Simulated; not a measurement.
Someone proposes this structure and relaxes it. [Ga(Me)2(NH3)]+, multiplicity 1.

```xyz
13

Ga    -0.0240     0.4891     0.1246
C      1.5210     1.1603    -1.0727
H      2.4254     0.5125    -0.8486
H      1.7887     2.1754    -0.7827
H      1.2922     1.0781    -2.0679
C     -1.4803     0.6221     1.4689
H     -2.1702    -0.2732     1.3836
H     -2.0716     1.5209     1.2874
H     -1.1011     0.6593     2.4849
N     -0.0288    -1.7070    -0.4100
H     -0.6655    -1.8395    -1.2013
H     -0.3543    -2.3245     0.3502
H      0.8684    -2.0737    -0.7164
```
Charge +1, spin multiplicity 1.

Calculation: PBE0/def2-TZVP, unrestricted as run.

After 22 energy evaluations the energy has fallen by 9.14 kcal/mol and the intended bonds are there, in a shape that is planar with angles of 105°, 105° and 149°. The end point (C1): minimum.

Final geometry:
```xyz
13

Ga    -0.0010     0.3719     0.0780
C      1.4060     1.1290    -1.0052
H      2.3743     0.7196    -0.7054
H      1.4386     2.2128    -0.8934
H      1.2478     0.8895    -2.0596
C     -1.4126     0.6149     1.3724
H     -2.3575     0.2241     0.9871
H     -1.5408     1.6710     1.6094
H     -1.1744     0.0788     2.2948
N      0.0091    -1.6963    -0.3557
H     -0.6528    -1.9259    -1.0962
H     -0.2556    -2.2642     0.4471
H      0.9188    -2.0255    -0.6732
```

No other multiplicity that converged ends lower. At the end point <S²> = 0.00. Bonds are judged by distance (1.2 times the sum of covalent radii, 1.32 for bridging hydrogen, 1.5 where pieces are held stiffly; atoms across a flat four-ring of two O, N, S or halogen bridges, and doubly bridged s-block atoms, are not joined).
